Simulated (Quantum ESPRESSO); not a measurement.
```
K2LiTlCl6
1.0
    0.00000     5.18049     5.18049
    5.18049     0.00000     5.18049
    5.18049     5.18049     0.00000
K Li Tl Cl
2 1 1 6
Direct
  0.75000   0.75000   0.75000
  0.25000   0.25000   0.25000
  0.50000   0.50000   0.50000
  0.00000   0.00000   0.00000
  0.74784   0.25216   0.25216
  0.25216   0.74784   0.74784
  0.25216   0.74784   0.25216
  0.74784   0.25216   0.74784
  0.25216   0.25216   0.74784
  0.74784   0.74784   0.25216
```
The geometry is a computed Materials Project entry, not a measured one. It is K2LiTlCl6 in Fm-3m; whether this form has been observed was not checked. Stability against distortions was not tested.

A lattice sum over point charges, one formal value an element (K +1, Li +1, Tl +3, Cl -1), with no Sternheimer factor, costs far less than a self-consistent run. Taken along the main axis of each site's self-consistent tensor, it gives:

| site | V along that axis, point charges (a.u.) |
|---|---|
| Cl (atoms 5, 6, 7, 8, 9, 10) | 0.045 |

Q: How do the values of a PBE PAW density (pw.x of a modified build of Quantum ESPRESSO, JTH datasets) with the all-electron reconstruction of Petrilli and co-workers compare?

A: 
```
site  Vzz, PAW (a.u.)  PAW over point charges
----  ---------------  ----------------------
Cl              1.495                      33
```
  Cores are frozen. Against all-electron runs on small test molecules, this scheme's |Vzz| missed by −3 to −9 % on Cl.
